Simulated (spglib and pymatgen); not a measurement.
This cell was written in a non-standard basis with a shifted origin.

```
CsMnF3
1.0
   -0.61314     1.70080    -5.95007
  -13.52650     3.55121    12.15809
   15.55460    -2.63373     4.14372
Cs F Mn
6 18 6
Direct
  0.52291   0.25424   0.89694
  0.53683   0.92090   0.91085
  0.84233   0.92090   0.21635
  0.00899   0.58757   0.38302
  0.02291   0.25424   0.39694
  0.70349   0.58757   0.07752
  0.93545   0.73237   0.87507
  0.91358   0.21051   0.85321
  0.35913   0.41965   0.73316
  0.50104   0.73237   0.87507
  0.63223   0.29797   0.44067
  0.61037   0.77610   0.41880
  0.03208   0.08883   0.90234
  0.01751   0.41965   0.39154
  0.02505   0.92342   0.89531
  0.51374   0.41965   0.39154
  0.17915   0.58506   0.05695
  0.69046   0.08883   0.56072
  0.04477   0.77610   0.41880
  0.52077   0.58506   0.39857
  0.36667   0.92342   0.23693
  0.52831   0.08883   0.90234
  0.18669   0.08883   0.56072
  0.85536   0.41965   0.73316
  0.28796   0.92090   0.66198
  0.45462   0.58757   0.82865
  0.25786   0.58757   0.63189
  0.77291   0.25424   0.14694
  0.27291   0.25424   0.64694
  0.09120   0.92090   0.46522
```

Q: What is the symmetry of this crystal? Give space group, standard cell and sites.

A: Hexagonal, point group 6/mmm, Pearson symbol hP30; the primitive cell holds 30 atoms. Sites, in one of the equivalent choices of origin:

Space group P6₃/mmc (No. 194); a = 6.219 Å, b = 6.219 Å, c = 15.079 Å, α = 90.00°, β = 90.00°, γ = 120.00°

```json
[
 {"atom": "Cs", "site": "2b", "symmetry": "-6m2", "x": "0.0000", "y": "0.0000", "z": "0.2500"},
 {"atom": "Cs", "site": "4f", "symmetry": "3m.", "x": "0.3333", "y": "0.6667", "z": "0.0972"},
 {"atom": "Mn", "site": "2a", "symmetry": "-3m.", "x": "0.0000", "y": "0.0000", "z": "0.0000"},
 {"atom": "Mn", "site": "4f", "symmetry": "3m.", "x": "0.6667", "y": "0.3333", "z": "0.1516"},
 {"atom": "F", "site": "12k", "symmetry": ".m.", "x": "0.3308", "y": "0.1654", "z": "0.0792"},
 {"atom": "F", "site": "6h", "symmetry": "mm2", "x": "0.5219", "y": "0.0437", "z": "0.2500"}
]
```

The structure is the DFT-relaxed one (GGA, GGA+U or r2SCAN) of Materials Project entry mp-558702. (spglib and pymatgen; tolerance 0.01 Å.)
